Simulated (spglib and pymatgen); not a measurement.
```cif
data_As4Ho4Se4
_chemical_formula_sum 'Ho4 As4 Se4'
_space_group_name_H-M_alt 'Pnma'
_space_group_IT_number 62
_space_group_name_Hall '-P 2ac 2n'
_cell_length_a 17.40093
_cell_length_b 3.87904
_cell_length_c 3.92813
_cell_angle_alpha 90.000
_cell_angle_beta 90.000
_cell_angle_gamma 90.000
loop_
_atom_site_label
_atom_site_type_symbol
_atom_site_symmetry_multiplicity
_atom_site_Wyckoff_symbol
_atom_site_fract_x
_atom_site_fract_y
_atom_site_fract_z
_atom_site_occupancy
Ho1 Ho 4 c 0.36015 0.25000 0.26892 1
As1 As 4 c 0.00210 0.75000 0.29089 1
Se1 Se 4 c 0.18751 0.25000 0.26611 1
```

Do the factor-group analysis of the Γ-point phonons.

Point group mmm, 12 atoms in the primitive cell, 36 modes. Γ = 6Ag + 3B1g + 6B2g + 3B3g + 3Au + 6B1u + 3B2u + 6B3u. Acoustic: B1u + B2u + B3u. IR active: 5B1u + 2B2u + 5B3u. Raman active: 6Ag + 3B1g + 6B2g + 3B3g. Silent: 3Au. (Labels as in phonopy's character tables, standard setting.)

Structure: Materials Project mp-1212091, relaxed with DFT. Worked out with spglib and pymatgen to 0.01 Å.
